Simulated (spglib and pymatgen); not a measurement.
```cif
data_Al64Hf24Pt28
_chemical_formula_sum 'Hf24 Al64 Pt28'
_space_group_name_H-M_alt 'Fm-3m'
_space_group_IT_number 225
_space_group_name_Hall '-F 4 2 3'
_cell_length_a 12.29366
_cell_length_b 12.29366
_cell_length_c 12.29366
_cell_angle_alpha 90.000
_cell_angle_beta 90.000
_cell_angle_gamma 90.000
loop_
_atom_site_label
_atom_site_type_symbol
_atom_site_symmetry_multiplicity
_atom_site_Wyckoff_symbol
_atom_site_fract_x
_atom_site_fract_y
_atom_site_fract_z
_atom_site_occupancy
Hf1 Hf 24 e 0.00000 0.00000 0.31842 1
Al1 Al 32 f 0.12018 0.12018 0.12018 1
Al2 Al 32 f 0.33484 0.33484 0.33484 1
Pt1 Pt 4 a 0.00000 0.00000 0.00000 1
Pt2 Pt 24 d 0.00000 0.25000 0.25000 1
```

Task: Do the factor-group analysis of the Γ-point phonons.

Result: Point group m-3m, 29 atoms in the primitive cell, 87 modes. Γ = 3A1g + 3Eg + 3T1g + 5T2g + 3A2u + 3Eu + 10T1u + 5T2u. Acoustic: T1u. IR active: 9T1u. Raman active: 3A1g + 3Eg + 5T2g. Silent: 3T1g + 3A2u + 3Eu + 5T2u. (Labels as in phonopy's character tables, standard setting.)

The structure is the DFT-relaxed one (GGA, GGA+U or r2SCAN) of Materials Project entry mp-1194470. Worked out with spglib and pymatgen to 0.01 Å.
